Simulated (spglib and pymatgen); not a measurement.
```
CELL_PARAMETERS angstrom
      5.95209     0.00000     0.00000
      0.00000     5.63205     0.00000
     -1.80160     0.00000     7.90844
ATOMIC_POSITIONS crystal
  Tm 0.34680 0.80190 0.31470
  Tm 0.65320 0.30190 0.68530
  Zr 0.18720 0.79260 0.77420
  Zr 0.81280 0.29260 0.22580
  F  0.53800 0.60320 0.52190
  F  0.46200 0.10320 0.47810
  F  0.07720 0.06680 0.23180
  F  0.92280 0.56680 0.76820
  F  0.05450 0.55030 0.24180
  F  0.94550 0.05030 0.75820
  F  0.54150 0.51110 0.21140
  F  0.45850 0.01110 0.78860
  F  0.24520 0.80310 0.02710
  F  0.75480 0.30310 0.97290
  F  0.13380 0.79970 0.52030
  F  0.86620 0.29970 0.47970
  F  0.61920 0.99490 0.21810
  F  0.38080 0.49490 0.78190
```

**Question.** Compute the reciprocal basis b1, b2, b3 (a_i·b_j = 2π δ_ij).

**Answer.** rows in 1/Å:
```
1.0556  0.0000  0.2405
0.0000  1.1156  0.0000
0.0000  0.0000  0.7945
```

Zone volume 0.9356 Å⁻³.

**Question.** Reduce the Γ-centred 4×4×3 Monkhorst–Pack mesh by symmetry and time reversal: how many points are left?

**Answer.** 21 of 48.

Structure: Materials Project mp-1207980, relaxed with DFT. Worked out with spglib and pymatgen to 0.01 Å.
